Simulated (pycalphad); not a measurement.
## Phase fractions of Al-4.14Ti (at.%)

All values are pycalphad results on the COST 507 light-alloy database (1999) (1 atm), not direct measurements. The database dates from 1999; later assessments differ in places, in temperatures and in the compounds included. Phase fractions are per mole of atoms.

```tsv
T (°C)	liquid	AL3M_D022	fcc
1152	1.000	-	-
1102	0.960	0.040	-
1052	0.920	0.080	-
1002	0.892	0.108	-
952	0.873	0.127	-
902	0.860	0.140	-
852	0.851	0.149	-
802	0.845	0.155	-
752	0.841	0.159	-
702	0.838	0.162	-
652	-	0.142	0.858
602	-	0.148	0.852
552	-	0.153	0.847
502	-	0.156	0.844
452	-	0.159	0.841
402	-	0.162	0.838
352	-	0.163	0.837
302	-	0.164	0.836
252	-	0.165	0.835
```

Database names, with the compositions (at.%) that they take in these runs: AL3M_D022: Al 75 Ti 25.
